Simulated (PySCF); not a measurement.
AlH2, SMILES [AlH2], multiplicity 2. Atoms are numbered in the order given.

```xyz
3

Al     0.0000     0.0000     0.1096
H      0.0000     1.3709    -0.7124
H      0.0000    -1.3709    -0.7124
```
Charge 0, spin multiplicity 2.

Geometry: ωB97X-D3(BJ)/def2-TZVPD. The spin state was assumed, not searched. The isomer is the one that the SMILES or the coordinates give; other isomers of the formula were not compared.

Two levels are set side by side: PBE/pcH-1 (PySCF) and PBE0/pcH-1 (PySCF). Contact hyperfine couplings, same geometry. Differences are taken from unrounded values.

```tsv
quantity	PBE0	PBE	PBE minus PBE0
A(iso) of 27Al, atom Al1 (MHz)	716.5	684.6	-31.9
A(iso) of 1H, atom H2 (MHz)	141.5	142.3	0.8
A(iso) of 1H, atom H3 (MHz)	141.5	142.3	0.8
```

Rough cost on one machine, each run with all the roots and properties that it gave: PBE0 against PBE within a factor of 2.
